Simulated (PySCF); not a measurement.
Gas-phase reaction: trisilylamine + Si₂H₆ = H₃SiNH₂ + i-Si₄H₁₀

Method: PySCF energies plus ideal-gas RRHO corrections (1 bar). † marks an energy on the PBE0/def2-TZVP geometry and frequencies; other levels use their own. MP2 freezes the core. All species are closed-shell singlets. H₃SiNH₂: computed as isolated molecules; such fragments, hydroxides, amides, oligomers or adducts are transient or little studied in the gas. MP2 isn't extrapolated to the basis-set limit.

PBE0/def2-TZVP gives ΔH°(298 K) = 76 kJ.

Task: What do MP2/def2-TZVPP†, LDA/def2-TZVP†, ωB97M-V/def2-TZVP† give?

Result: MP2/def2-TZVPP†: 114 kJ; LDA/def2-TZVP†: 74 kJ; ωB97M-V/def2-TZVP†: 111 kJ. For scale, ΔH°(298 K) is 76 kJ at this level, 111 kJ at ωB97M-V/def2-TZVP†, and runs from 56 to 134 kJ over the 17 levels computed († marks an energy on the PBE0/def2-TZVP geometry).
